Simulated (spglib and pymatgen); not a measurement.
Space group P2₁/c (No. 14); a = 9.7961 Å, b = 6.3038 Å, c = 12.1566 Å, α = γ = 90.00°, β = 108.11°

```csv
atom,site,symmetry,x,y,z
Ga,4e,1,0.1947,0.0042,0.0480
I,4e,1,0.6688,0.2658,0.2917
I,4e,1,0.3231,0.2515,0.4517
I,4e,1,0.0013,0.7225,0.3851
```

### Question
Generate every atomic position in the conventional cell.

### Answer
16 atoms, in fractional coordinates:

| atom | x | y | z |
|---|---|---|---|
| Ga | 0.1947 | 0.0042 | 0.0480 |
| Ga | 0.1947 | 0.4958 | 0.5480 |
| Ga | 0.8053 | 0.5042 | 0.4520 |
| Ga | 0.8053 | 0.9958 | 0.9520 |
| I | 0.3312 | 0.7342 | 0.7083 |
| I | 0.3312 | 0.7658 | 0.2083 |
| I | 0.6688 | 0.2342 | 0.7917 |
| I | 0.6688 | 0.2658 | 0.2917 |
| I | 0.3231 | 0.2485 | 0.9517 |
| I | 0.3231 | 0.2515 | 0.4517 |
| I | 0.6769 | 0.7485 | 0.5483 |
| I | 0.6769 | 0.7515 | 0.0483 |
| I | 0.0013 | 0.7225 | 0.3851 |
| I | 0.0013 | 0.7775 | 0.8851 |
| I | 0.9987 | 0.2225 | 0.1149 |
| I | 0.9987 | 0.2775 | 0.6149 |

Coordinates from mp-30954 of the Materials Project (computed, not measured). (spglib and pymatgen; tolerance 0.01 Å.)
